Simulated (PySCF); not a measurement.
Gas-phase reaction: 4 C4H10 (n-butane) = 4 C3H8 + C4H8 (cis-2-butene)

Energies from PySCF, thermal terms from the rigid-rotor harmonic-oscillator model, ideal gas at 1 bar. The comparison is the NASA 1993 polynomial table, which mixes measured and estimated data. S°(298 K) at PBE0/def2-TZVP differs from the NASA 1993 table for C4H10 (n-butane) (-9 J/mol/K), C4H8 (cis-2-butene) (-6 J/mol/K); whether the harmonic model or the table's entry is off was not settled. † marks an energy on the PBE0/def2-TZVP geometry and frequencies. CCSD(T) freezes the core. All species are closed-shell singlets. B3LYP is the form with VWN-RPA correlation. CCSD(T) isn't extrapolated to the basis-set limit. The harmonic model lacks anharmonicity and excited electronic states, which grow with temperature; levels with a mode under 35 cm⁻¹ are left out. Internal rotation in C4H10 (n-butane), C3H8, C4H8 (cis-2-butene) is treated as a harmonic vibration of one conformer, which makes the entropy rough. The table's entry may be an old estimate for C4H8 (cis-2-butene) (not checked at source).

log10 K (1 bar standard state):

```
T (K)  table  B3LYP/def2-TZVP†  BLYP/def2-TZVP†  CCSD(T)/def2-SVP†
-----  -----  ----------------  ---------------  -----------------
500     -0.7               3.5              5.3               -0.5
600      0.6               4.3              5.9                1.1
1000     2.9               6.0              7.0                4.1
1200     3.4               6.4              7.2                4.8
1800     4.2               7.0              7.5                5.9
```
Ten kJ in ΔG° is worth 1.04 decades in K at 500 K and 0.29 at 1800 K.
